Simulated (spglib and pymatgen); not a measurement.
# PrScO3 structure problem

```cif
data_O12Pr4Sc4
_chemical_formula_sum 'Pr4 Sc4 O12'
_space_group_name_H-M_alt 'Pnma'
_space_group_IT_number 62
_space_group_name_Hall '-P 2ac 2n'
_cell_length_a 5.82086
_cell_length_b 8.06007
_cell_length_c 5.61769
_cell_angle_alpha 90.000
_cell_angle_beta 90.000
_cell_angle_gamma 90.000
loop_
_atom_site_label
_atom_site_type_symbol
_atom_site_symmetry_multiplicity
_atom_site_Wyckoff_symbol
_atom_site_fract_x
_atom_site_fract_y
_atom_site_fract_z
_atom_site_occupancy
Pr1 Pr 4 c 0.44586 0.25000 0.48541 1
Sc1 Sc 4 b 0.00000 0.00000 0.50000 1
O1 O 8 d 0.20157 0.05566 0.20067 1
O2 O 4 c 0.03778 0.25000 0.60512 1
```

Task: List the strongest reflections for Cu Kα1 radiation (λ = 1.54056 Å).

Result: Simulated powder pattern, Cu Kα1, λ = 1.54056 Å (kinematic, ideal powder, no thermal factors, no anomalous dispersion; the 30 strongest lines at most, above 1 %, up to 2θ = 90°):

```
2θ (°)  d (Å)  I/Imax (%)    hkl
------  -----  ----------  -----
21.97   4.042          26  (101)
22.04   4.030          16  (020)
24.62   3.613          15  (111)
30.69   2.910          20  (200)
31.32   2.854         100  (121)
31.83   2.809          23  (002)
32.69   2.737         9.4  (210)
37.22   2.414         4.2  (112)
38.11   2.359          11  (220)
39.06   2.304          15  (022)
40.27   2.238         6.4  (131)
44.81   2.021          22  (202)
44.95   2.015          15  (040)
45.93   1.974         6.1  (230)
46.27   1.960          10  (212)
50.57   1.803         6.1  (141)
51.03   1.788          16  (311)
54.96   1.669         9.7  (321)
55.41   1.657         9.6  (240)
56.13   1.637          12  (042)
56.39   1.630          23  (123)
61.13   1.515         8.2  (331)
65.08   1.432         4.2  (410)
65.34   1.427          11  (242)
70.85   1.329         4.2  (313)
74.28   1.276         5.0  (412)
74.35   1.275         8.4  (161)
79.02   1.211         4.5  (351)
82.83   1.164         5.2  (432)
86.07   1.129         4.7  (511)
```

Structure: Materials Project mp-559756, relaxed with DFT. (spglib and pymatgen; tolerance 0.01 Å.)
